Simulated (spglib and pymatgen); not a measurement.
```yaml
crystal:
  lattice:
    - [9.11240, 0.00000, 0.00000]
    - [-4.55620, 7.89157, 0.00000]
    - [0.00000, 0.00000, 15.45397]
  atoms:
    - { symbol: K, position: [0.16819, 0.33639, 0.75000] }
    - { symbol: K, position: [0.83181, 0.66361, 0.25000] }
    - { symbol: K, position: [0.83181, 0.16819, 0.25000] }
    - { symbol: K, position: [0.16819, 0.83181, 0.75000] }
    - { symbol: K, position: [0.66361, 0.83181, 0.75000] }
    - { symbol: K, position: [0.33639, 0.16819, 0.25000] }
    - { symbol: K, position: [0.00000, 0.00000, 0.00000] }
    - { symbol: K, position: [0.00000, 0.00000, 0.50000] }
    - { symbol: Cs, position: [0.33333, 0.66667, 0.43864] }
    - { symbol: Cs, position: [0.66667, 0.33333, 0.56136] }
    - { symbol: Cs, position: [0.66667, 0.33333, 0.93864] }
    - { symbol: Cs, position: [0.33333, 0.66667, 0.06136] }
```

### Question
Give the reciprocal lattice vectors (with 2π) and the volume of the Brillouin zone.

### Answer
rows in 1/Å:
```
0.6895  0.3981  0.0000
0.0000  0.7962  0.0000
0.0000  0.0000  0.4066
```

Zone volume 0.2232 Å⁻³.

### Question
How many irreducible k-points remain of a Γ-centred 6×6×4 mesh, with time reversal?

### Answer
21 of 144.

### Question
Which high-symmetry points and path would a band plot use?

### Answer
Several could match; the one computed here: the path of Hinuma et al. (seekpath, lattice type hP2): Γ–M, M–K, K–Γ, Γ–A, A–L, L–H, H–A, L–M, H–K.

```json
[
 {"point": "Γ", "k1": "0.0000", "k2": "0.0000", "k3": "0.0000"},
 {"point": "M", "k1": "0.5000", "k2": "0.0000", "k3": "0.0000"},
 {"point": "K", "k1": "0.3333", "k2": "0.3333", "k3": "0.0000"},
 {"point": "A", "k1": "0.0000", "k2": "0.0000", "k3": "0.5000"},
 {"point": "L", "k1": "0.5000", "k2": "0.0000", "k3": "0.5000"},
 {"point": "H", "k1": "0.3333", "k2": "0.3333", "k3": "0.5000"}
]
```

Structure: Materials Project mp-30577, relaxed with DFT. Worked out with spglib and pymatgen to 0.01 Å.
